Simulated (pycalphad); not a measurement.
An equivalent pycalphad script:

```python
from pycalphad import Database, equilibrium, calculate, variables as v
import numpy as np
db = Database('COST507.tdb')
comps = ['LI', 'MG', 'VA']
phases = ['BCC_A2', 'HCP_A3', 'LIQUID']
eq = equilibrium(db, comps, phases, {v.X('MG'): 0.422, v.T: np.arange(1150, 349, -20), v.P: 101325, v.N: 1}, output=['HM', 'SM'])
```

CALPHAD calculation (pycalphad, COST 507 light-alloy database (1999)), 1 atm. The database dates from 1999; later assessments differ in places, in temperatures and in the compounds included. Amounts are mole fractions of atoms. Kinetics are ignored, which matters at the lower temperatures.

Results at three of the temperatures:

```
T = 1030.00 K, P = 101325 Pa, N = 1 mol of atoms
G = -56153 J/mol, H = 22859 J/mol, S = 76.71 J/(mol K)  (SER reference)
chemical potentials (J/mol): Li -54770, Mg -58047
phase             fraction      x(Li)      x(Mg)
LIQUID              1.0000     0.5780     0.4220
```

```
T = 570.00 K, P = 101325 Pa, N = 1 mol of atoms
G = -25608 J/mol, H = 4462 J/mol, S = 52.75 J/(mol K)  (SER reference)
chemical potentials (J/mol): Li -23243, Mg -28847
phase             fraction      x(Li)      x(Mg)
BCC_A2              1.0000     0.5780     0.4220
```

```
T = 390.00 K, P = 101325 Pa, N = 1 mol of atoms
G = -17031 J/mol, H = -649 J/mol, S = 42.01 J/(mol K)  (SER reference)
chemical potentials (J/mol): Li -15146, Mg -19612
phase             fraction      x(Li)      x(Mg)
BCC_A2              1.0000     0.5780     0.4220
```

Changes of the phase set, refined by bisection:

| T (°C) | phases above | phases below |
|---|---|---|
| 495.4 | LIQUID | BCC_A2 + LIQUID |
| 413.5 | BCC_A2 + LIQUID | BCC_A2 |

BCC_A2 is bcc.
